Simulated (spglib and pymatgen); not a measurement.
**V6SiGe: a form to analyse**

Space group Pm-3 (No. 200); a = 4.710 Å, b = 4.710 Å, c = 4.710 Å, α = 90.00°, β = 90.00°, γ = 90.00°

```csv
atom,site,symmetry,x,y,z
V,6f,mm2..,0.0000,0.5000,0.2441
Si,1a,m-3.,0.0000,0.0000,0.0000
Ge,1b,m-3.,0.5000,0.5000,0.5000
```

### Question
Compute the powder pattern for Fe Kα radiation (λ = 1.93735 Å).

### Answer
Simulated powder pattern, Fe Kα, λ = 1.93735 Å (kinematic, ideal powder, no thermal factors, no anomalous dispersion; the 30 strongest lines at most, above 1 %, up to 2θ = 90°):

```json
[
 {"2θ (°)": "23.73", "d (Å)": "4.710", "I/Imax (%)": "9.3", "hkl": "(100)"},
 {"2θ (°)": "41.73", "d (Å)": "2.720", "I/Imax (%)": "5.9", "hkl": "(111)"},
 {"2θ (°)": "48.57", "d (Å)": "2.355", "I/Imax (%)": "36", "hkl": "(200)"},
 {"2θ (°)": "54.75", "d (Å)": "2.107", "I/Imax (%)": "100", "hkl": "(210)+(201)"},
 {"2θ (°)": "60.49", "d (Å)": "1.923", "I/Imax (%)": "74", "hkl": "(211)"},
 {"2θ (°)": "76.19", "d (Å)": "1.570", "I/Imax (%)": "2.7", "hkl": "(221)+(300)"},
 {"2θ (°)": "86.01", "d (Å)": "1.420", "I/Imax (%)": "1.4", "hkl": "(311)"}
]
```

The structure is the DFT-relaxed one (GGA, GGA+U or r2SCAN) of Materials Project entry mp-1216453. By spglib and pymatgen, symprec 0.01 Å.
